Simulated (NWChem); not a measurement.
|  | SMILES | formula | geometry optimised at |
|---|---|---|---|
| A | O=C=[N][AlH2] | CH2AlNO | PBE-D3(BJ)/def2-SVP |
| B | C[S][Mg][NH2] | CH5MgNS | B3LYP/6-31G* (spherical d) |
| C | OC[Si@H](O)F | CH5FO2Si | PBE0/def2-SVP |
| D | ClB(S)Cl | BHSCl2 | PBE0/def2-SVP |

Q: Rank by lowest singlet excitation energy, lowest first, as NWChem gives it at PBE/6-31+G*, full TDDFT. Flexible species stand in one conformer each, which need not be the lowest.

A: B (3.36 eV), A (4.48 eV), C (5.29 eV), D (5.63 eV)
